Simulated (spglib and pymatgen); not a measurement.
## Er₂Fe₁₄Si₃ in P6₃/mmc

```cif
data_Er4Fe28Si6
_chemical_formula_sum 'Er4 Fe28 Si6'
_space_group_name_H-M_alt 'P63/mmc'
_space_group_IT_number 194
_space_group_name_Hall '-P 6c 2c'
_cell_length_a 8.30553
_cell_length_b 8.30553
_cell_length_c 8.18005
_cell_angle_alpha 90.000
_cell_angle_beta 90.000
_cell_angle_gamma 120.000
loop_
_atom_site_label
_atom_site_type_symbol
_atom_site_symmetry_multiplicity
_atom_site_Wyckoff_symbol
_atom_site_fract_x
_atom_site_fract_y
_atom_site_fract_z
_atom_site_occupancy
Er1 Er 2 b 0.00000 0.00000 0.25000 1
Er2 Er 2 d 0.66667 0.33333 0.25000 1
Fe1 Fe 4 f 0.33333 0.66667 0.10982 1
Fe2 Fe 12 j 0.02793 0.35782 0.25000 1
Fe3 Fe 12 k 0.33590 0.16795 0.01314 1
Si1 Si 6 g 0.50000 0.50000 0.50000 1
```

Decompose the zone-centre vibrations into irreducible representations and say which are IR or Raman active.

Point group 6/mmm, 38 atoms in the primitive cell, 114 modes. Γ = 5A1g + 3A2g + 6B1g + 2B2g + 6E1g + 10E2g + 3A1u + 8A2u + 4B1u + 7B2u + 13E1u + 9E2u. Acoustic: A2u + E1u. IR active: 7A2u + 12E1u. Raman active: 5A1g + 6E1g + 10E2g. Silent: 3A2g + 6B1g + 2B2g + 3A1u + 4B1u + 7B2u + 9E2u. (Labels as in phonopy's character tables, standard setting.)

Coordinates from mp-1204517 of the Materials Project (computed, not measured). (spglib and pymatgen; tolerance 0.01 Å.)
